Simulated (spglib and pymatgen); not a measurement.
## Na4Eu(SiTe3)2: a form to analyse

```
Na4Eu(SiTe3)2
1.0
    3.86624    -6.68282     0.00000
    3.86624     6.68282     0.00000
   -2.58251     0.00000     8.11570
Na Eu Si Te
4 1 2 6
Direct
  0.33196   0.66804   0.00000
  0.66818   0.33182   0.00000
  0.99989   0.00011   0.00000
  0.16650   0.83350   0.50000
  0.83350   0.16650   0.50000
  0.54745   0.54753   0.64571
  0.45247   0.45255   0.35429
  0.26695   0.26753   0.74166
  0.73247   0.73305   0.25834
  0.58109   0.89379   0.74352
  0.10621   0.41891   0.25648
  0.89300   0.57966   0.74384
  0.42034   0.10700   0.25616
```

**Question.** Give the reciprocal lattice vectors (with 2π) and the volume of the Brillouin zone.

**Answer.** rows in 1/Å:
```
 0.8126  -0.4701   0.2586
 0.8126   0.4701   0.2586
 0.0000   0.0000   0.7742
```

Zone volume 0.5915 Å⁻³.

**Question.** How many irreducible k-points remain of a Γ-centred 8×8×6 mesh, with time reversal?

**Answer.** 114 of 384.

Coordinates from mp-1221196 of the Materials Project (computed, not measured). Analysis: spglib and pymatgen, 0.01 Å.
